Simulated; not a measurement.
Species: AlH2, charge 0, doublet. AlH2 (SMILES [AlH2], doublet).
B3LYP-D3(BJ)/def2-TZVP minimum from the program:
```
Al
H 1 1.5996
H 1 1.5996 2 117.93
```
Charge 0, spin multiplicity 2.

Hartree-Fock and CCSD correlation energies in hartree. UHF or UKS for unpaired electrons; spin-orbit terms are left out. Correlated methods leave the cores frozen. No relativity. The spin of H2Al ([AlH2], doublet) was assumed, and the state is the lowest solution found for it.

```csv
basis,X,E(HF),"E(corr, CCSD)"
cc-pV(T+d)Z,3,-243.03762,-0.08682
cc-pV(Q+d)Z,4,-243.04018,-0.09007
cc-pV(5+d)Z,5,-243.04072,withheld
```

Task: Fit E(corr) = E∞ + A/X³ to X = 3 and 4, predict X = 5, and compare with the run.

Result: A = (-0.08682 - (-0.09007))/(1/27 - 1/64) = 0.1518; E∞ = -0.09007 - A/64 = -0.09244; at X = 5, E∞ + A/125 = -0.09123. The run gave -0.09097, 0.26 mEh above the prediction. The same form on X = 4 and 5 gives E∞ = -0.09191, 0.53 mEh above the first estimate.
